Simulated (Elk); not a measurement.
**Polar Kerr effect of Ni2H**

Wanted: σ_xx, σ_xy and the Kerr angle of Ni2H with spin–orbit coupling.

Calculated with Elk 11.2.3 (patched build); PBE; all-electron APW+lo, Dirac cores, scalar-relativistic bands with second-variational spin-orbit coupling.

**1. Starting point**

It takes space group P-3m1 (No. 164, trigonal). The conventional cell has a = 2.643 Å, b = 2.643 Å, c = 4.308 Å, α = 90.00°, β = 90.00°, γ = 120.00°. Nearest to Ni lie 3 H at 1.83 Å. Nearest to H lie 6 Ni at 1.83 Å. Farther neighbours are not listed.

**2. Ground state with spin–orbit coupling**

In a ferromagnet the Kerr effect comes from exchange splitting and spin–orbit coupling together. The parallel order is imposed here; no other order was tried.

In this input [001] lies along z, the axis of the moments and of the light.

Moments are seeded by fields in the spheres (the last three columns under atoms), set against the wanted direction and reduced each loop.

Input file elk.in:

```
tasks
  0
  15
  33
  73

xctype
  20

rgkmax
  7.0

nempty
  14

swidth
  0.003

reducebf
  0.5

epsengy
  1e-05

maxscl
  100

lmaxi
  3

spinpol
  .true.

spinorb
  .true.

cmagz
  .true.

sppath
  './'

avec
  4.99454614739 0.00000000000 0.00000000000
  -2.49727307369 4.32540384401 0.00000000000
  0.00000000000 0.00000000000 8.14094014489

atoms
  2
  'Ni.in'
  2
  0.3333333333 0.6666666667 0.2330000000   0.000000 0.000000 -0.030000
  0.6666666667 0.3333333333 0.7670000000   0.000000 0.000000 -0.030000
  'H.in'
  1
  0.0000000000 0.0000000000 0.0000000000   0.000000 0.000000 0.000000

ngridk
  10 10 6

plot3d
  0 0 0
  1 0 0
  0 1 0
  0 0 1
  14 14 22
```

Started as:

```bash
$ OMP_NUM_THREADS=4 elk
```

Numbers of over 12 decimals in the logs are rounded to 6 here.

The program printed:

```text
Warning(gndstate): core states of species 1 leak from the muffin-tin :   0.1050876883E-02
Warning(chksvso): spin-orbit splittings by the second variation are low [figures from our tests cut]: local-orbitals by j (lorbdm 7 and 8, zora) mend levels alone

--- INFO.OUT ---
┌─────────────────────────┐
│ Elk code version 11.2.3 │
└─────────────────────────┘

All units are atomic (Hartree, Bohr, etc.)

┌─────────────────────────────────────────────────┐
│ Ground-state run starting from atomic densities │
└─────────────────────────────────────────────────┘

Lattice vectors :
   4.994546147       0.000000000       0.000000000
  -2.497273074       4.325403844       0.000000000
   0.000000000       0.000000000       8.140940145

Species : 1 (Ni)
 parameters loaded from : Ni.in
 name : nickel
 nuclear charge    :   -28.00000000
 electronic charge :    28.00000000
 atomic mass :    106991.5231
 muffin-tin radius :    2.148344142
 number of radial points in muffin-tin :    993
 inner part over the whole radius :   0.9956732295E-02
 number on inner part of muffin-tin    :    699
 approximate nuclear radius :   0.7325707712E-04
 number of mesh points to nuclear radius :    337
 atomic positions (lattice), magnetic fields (Cartesian) :
  1 :   0.33333333 -0.33333333  0.23300000    0.00000000  0.00000000 -0.03000000
  2 :  -0.33333333  0.33333333 -0.23300000    0.00000000  0.00000000 -0.03000000

Species : 2 (H)
 parameters loaded from : H.in
 name : hydrogen
 nuclear charge    :   -1.000000000
 electronic charge :    1.000000000
 atomic mass :    1837.362221
 muffin-tin radius :    1.253200749
 number of radial points in muffin-tin :    393
 inner part over the whole radius :   0.9745388617E-02
 number on inner part of muffin-tin    :    257
 approximate nuclear radius :   0.2766748019E-04
 number of mesh points to nuclear radius :     78
 atomic positions (lattice), magnetic fields (Cartesian) :
  1 :   0.00000000  0.00000000  0.00000000    0.00000000  0.00000000  0.00000000

Total number of atoms per unit cell :    3
Total muffin-tin volume :    91.31155118
 ratio of muffin-tin to unit cell volume :   0.5191925677

Spin treatment :
 spin-polarised
 spin-orbit coupling
 global magnetic field (Cartesian) :    0.000000000       0.000000000       0.000000000
 collinear magnetisation in z-direction

Number of Bravais lattice symmetries :   24
Number of crystal symmetries         :    6
Crystal has inversion symmetry
Real symmetric eigensolver will be used

k-point grid :     10    10     6
k-point offset :    0.000000000       0.000000000       0.000000000
k-point set is reduced with full crystal symmetry group
Total number of k-points :      104

Muffin-tin radius times maximum |G+k| :    7.000000000
 using average radius
Maximum |G+k| for APW functions       :    3.783859438
Maximum (1/2)|G+k|²                   :    7.158796125
Maximum |G| for potential and density :    12.00000000
Constant for pseudocharge density :    6
 order of it for each species :   13  11
 order of it for pair densities of each species (exact exchange by exxq0 0: 13) :   13   4
Radial integration step length :    1

G-vector grid sizes :     20    20    32
Number of G-vectors :     5191

Maximum angular momentum used for
 APW functions            :    8
 outer part of muffin-tin :    6
 inner part of muffin-tin :    3

Number of empty states         :     42
Total number of valence states :    118
Total number of core states    :     24

Third-order local-orbitals added for an l without core states : T
Total number of local-orbitals :     52

Exchange-correlation functional :     20     0     0
 Perdew-Burke-Ernzerhof, Phys. Rev. Lett. 77, 3865 (1996)
 gradient requirement :    1
 generalised gradient approximation (GGA)

Smearing type :    3
 Fermi-Dirac
Smearing width :   0.3000000000E-02
Effective electronic temperature (K) :    947.3250744

Mixing type :    3
 Broyden mixing, J. Phys. A: Math. Gen. 17, L317 (1984)

Kohn-Sham potential initialised from atomic data

┌──────────────────────────────┐
│ Self-consistent loop started │
└──────────────────────────────┘

┌─────────────────┐
│ Loop number : 1 │
└─────────────────┘

Energies :
 Fermi                       :     0.195778
 sum of occupied eigenvalues :     -1753.8306532706
 electron kinetic            :      3089.9609802638
 core electron kinetic       :      2773.1753144052
 Coulomb                     :     -6005.0188937488
 Coulomb potential           :     -4673.3328138250
 nuclear-nuclear             :     -510.96166719128
 electron-nuclear            :     -6331.8273095993
 Hartree                     :      837.77008304176
 Madelung                    :     -3668.3524868363
 xc potential                :     -170.31023532852
 xc effective B-field        :    -0.64224524732335E-01
 external B-field            :      0.000000
 exchange                    :     -124.80539795542
 correlation                 :     -2.712227
 electron entropic           :    -0.35463605845121E-02
 total energy                :     -3042.5790847510
 (external B-field energy excluded from total)

Density of states at Fermi energy :    127.0911252
 (states/Hartree/unit cell)

Estimated indirect band gap :   0.6673247034E-04
 from k-point 15 to k-point 20
Estimated direct band gap   :   0.2908080080E-02
 at k-point 11

Charges :
 core                        :    24.00000000
 valence                     :    33.00000000
 interstitial                :    2.996956020
 muffin-tins (core leakage)
  species : 1 (Ni)
   atom 1                    :    26.61915616     (  0.1048066007E-02)
   atom 2                    :    26.61915616     (  0.1048066007E-02)
  species : 2 (H)
   atom 1                    :   0.7647316647     (   0.000000000    )
 total in muffin-tins        :    54.00304398
 total calculated charge     :    56.99745088
 total charge                :    57.00000000
 error                       :   0.2549121346E-02

Moments :
 interstitial                :  -0.1882559300
 muffin-tins
  species : 1 (Ni)
   atom 1                    :    1.132905717
   atom 2                    :    1.132905717
  species : 2 (H)
   atom 1                    :  -0.1524028279E-01
 total in muffin-tins        :    2.250571152
 total moment                :    2.062315222

[... earlier loops left out ...]

┌──────────────────┐
│ Loop number : 38 │
└──────────────────┘

Energies :
 Fermi                       :     0.263239
 sum of occupied eigenvalues :     -1747.3453632698
 electron kinetic            :      3090.5254600727
 core electron kinetic       :      2773.1611252362
 Coulomb                     :     -6005.2057824429
 Coulomb potential           :     -4672.1550102670
 nuclear-nuclear             :     -510.96166719128
 electron-nuclear            :     -6333.4651935233
 Hartree                     :      839.22107827168
 Madelung                    :     -3669.1282773093
 xc potential                :     -165.71330464861
 xc effective B-field        :    -0.25084246361477E-02
 external B-field            :      0.000000
 exchange                    :     -124.84540811161
 correlation                 :     -2.714242
 electron entropic           :    -0.32901437560873E-02
 total energy                :     -3042.2432629291
 (external B-field energy excluded from total)

Density of states at Fermi energy :    109.6853761
 (states/Hartree/unit cell)

Estimated indirect band gap :   0.1559390284E-03
 from k-point 99 to k-point 92
Estimated direct band gap   :   0.1997098740E-02
 at k-point 5

Charges :
 core                        :    24.00000000
 valence                     :    33.00000000
 interstitial                :    2.914559476
 muffin-tins (core leakage)
  species : 1 (Ni)
   atom 1                    :    26.69193820     (  0.1050876883E-02)
   atom 2                    :    26.69193820     (  0.1050876883E-02)
  species : 2 (H)
   atom 1                    :   0.7015641145     (   0.000000000    )
 total in muffin-tins        :    54.08544052
 total calculated charge     :    56.99744805
 total charge                :    57.00000000
 error                       :   0.2551946214E-02

Moments :
 interstitial                :  -0.2750876585E-01
 muffin-tins
  species : 1 (Ni)
   atom 1                    :   0.2341180614
   atom 2                    :   0.2341180614
  species : 2 (H)
   atom 1                    :  -0.2944603049E-02
 total in muffin-tins        :   0.4652915197
 total moment                :   0.4377827539

┌──────────────────────────────┐
│ Self-consistent loop stopped │
└──────────────────────────────┘

Warning : core states of species 1 leak from the muffin-tin :   0.1050876883E-02

Wrote STATE.OUT
```

Run time: 7.9 min. Hardware: 4 threads of Arm Neoverse V1, shared host; peak memory 0.35 GiB; 31 min of CPU time.

Spin moment in the muffin-tin sphere by atom:

| atom | spin moment in the muffin-tin sphere (μB) |
| --- | --- |
| Ni1 | 0.234 |
| Ni2 | 0.234 |
| H3 | -0.003 |

Numbers from this step:

```
density of states at the Fermi level : 4.031 states/eV/cell
moment between the spheres           : -0.02751 μB
magnetization                        : 0.4378 μB
final state                          : ferromagnetic
```

After 38 cycles the largest moment stands at 0.234 μB.

Orbital moment <L> in the sphere by atom:

| atom | x (μB) | y (μB) | z (μB) | size |
| --- | --- | --- | --- | --- |
| Ni1 | 0.0000 | 0.0000 | 0.0226 | 0.0226 |
| Ni2 | 0.0000 | 0.0000 | 0.0226 | 0.0226 |
| H3 | 0.0000 | 0.0000 | 0.0000 | 0.0000 |

**3. States and momentum matrix elements on a finer mesh**

Optical spectra need more k points than the density, so the states are solved once on a finer mesh in the saved potential.

Input file elk.in:

```
tasks
  1
  120

xctype
  20

rgkmax
  7.0

nempty
  14

swidth
  0.003

reducebf
  0.5

epsengy
  1e-05

maxscl
  1

lmaxi
  3

spinpol
  .true.

spinorb
  .true.

cmagz
  .true.

sppath
  './'

avec
  4.99454614739 0.00000000000 0.00000000000
  -2.49727307369 4.32540384401 0.00000000000
  0.00000000000 0.00000000000 8.14094014489

atoms
  2
  'Ni.in'
  2
  0.3333333333 0.6666666667 0.2330000000   0.000000 0.000000 -0.000030
  0.6666666667 0.3333333333 0.7670000000   0.000000 0.000000 -0.000030
  'H.in'
  1
  0.0000000000 0.0000000000 0.0000000000   0.000000 0.000000 0.000000

ngridk
  17 17 9
```

Started as:

```bash
$ OMP_NUM_THREADS=4 elk
```

The program printed:

```text
Warning(gndstate): core states of species 1 leak from the muffin-tin :   0.1050876882E-02
Warning(chksvso): spin-orbit splittings by the second variation are low [figures from our tests cut]: local-orbitals by j (lorbdm 7 and 8, zora) mend levels alone

--- INFO.OUT ---
┌─────────────────────────┐
│ Elk code version 11.2.3 │
└─────────────────────────┘

All units are atomic (Hartree, Bohr, etc.)

┌──────────────────────────────────────────┐
│ Ground-state run resuming from STATE.OUT │
└──────────────────────────────────────────┘

Lattice vectors :
   4.994546147       0.000000000       0.000000000
  -2.497273074       4.325403844       0.000000000
   0.000000000       0.000000000       8.140940145

Species : 1 (Ni)
 muffin-tin radius :    2.148344142
 atomic positions (lattice), magnetic fields (Cartesian) :
  1 :   0.33333333 -0.33333333  0.23300000    0.00000000  0.00000000  0.00000000
  2 :  -0.33333333  0.33333333 -0.23300000    0.00000000  0.00000000  0.00000000

Species : 2 (H)
 muffin-tin radius :    1.253200749
 atomic positions (lattice), magnetic fields (Cartesian) :
  1 :   0.00000000  0.00000000  0.00000000    0.00000000  0.00000000  0.00000000

Total number of atoms per unit cell :    3
Total muffin-tin volume :    91.31155118
 ratio of muffin-tin to unit cell volume :   0.5191925677

Spin treatment :
 spin-polarised
 spin-orbit coupling
 global magnetic field (Cartesian) :    0.000000000       0.000000000       0.000000000
 collinear magnetisation in z-direction

Number of Bravais lattice symmetries :   24
Number of crystal symmetries         :    6
Crystal has inversion symmetry
Real symmetric eigensolver will be used

k-point grid :     17    17     9
[...]
core electron kinetic       :      2773.1612125623
 Coulomb                     :     -6005.1972702634
 Coulomb potential           :     -4672.1630113650
 nuclear-nuclear             :     -510.96166719128
 electron-nuclear            :     -6333.4381950015
 Hartree                     :      839.20259192937
 Madelung                    :     -3669.1157645810
 xc potential                :     -165.69571922336
 xc effective B-field        :    -0.24915049620782E-02
 external B-field            :      0.000000
 exchange                    :     -124.84435523195
 correlation                 :     -2.714243
 electron entropic           :    -0.33110100756080E-02
 total energy                :     -3042.2432992563
 (external B-field energy excluded from total)

Density of states at Fermi energy :    110.5704629
 (states/Hartree/unit cell)

Estimated indirect band gap :   0.2372541411E-03
 from k-point 155 to k-point 32
Estimated direct band gap   :   0.1003837571E-02
 at k-point 156

Charges :
 core                        :    24.00000000
 valence                     :    33.00000000
 interstitial                :    2.915140604
 muffin-tins (core leakage)
  species : 1 (Ni)
   atom 1                    :    26.69155711     (  0.1050876882E-02)
   atom 2                    :    26.69155711     (  0.1050876882E-02)
  species : 2 (H)
   atom 1                    :   0.7017451807     (   0.000000000    )
 total in muffin-tins        :    54.08485940
 total calculated charge     :    56.99749554
 total charge                :    57.00000000
 error                       :   0.2504463930E-02

Moments :
 interstitial                :  -0.2684882250E-01
 muffin-tins
  species : 1 (Ni)
   atom 1                    :   0.2338582841
   atom 2                    :   0.2338582841
  species : 2 (H)
   atom 1                    :  -0.2760133691E-02
 total in muffin-tins        :   0.4649564345
 total moment                :   0.4381076120

┌──────────────────────────────┐
│ Self-consistent loop stopped │
└──────────────────────────────┘

Warning : core states of species 1 leak from the muffin-tin :   0.1050876882E-02
```

Wall time 1.9 min (4 threads); peak memory 0.65 GiB; 7.5 min of CPU time.

Read from the output:

```yaml
magnetization: 0.4381 μB
largest_moment: 0.2339 μB
```

(Continued in part 2 of 2.)

[Logs and program files are shortened in this print: banners, set-up blocks, solver, clock and traceback lines can be left out without a mark of their own.]

[Logs are printed without paths, hosts, clocks, repeated set-up lines and the standing remarks that a program may print on its own settings, such as how far it seeks lower states.]

[Hosts, paths, dates, database ids (printed as entryN), source tags and the programs' standing remarks are cut or masked in the printed files.]

[Where a cell is said to come from a database of computed structures, the database is the Materials Project.]
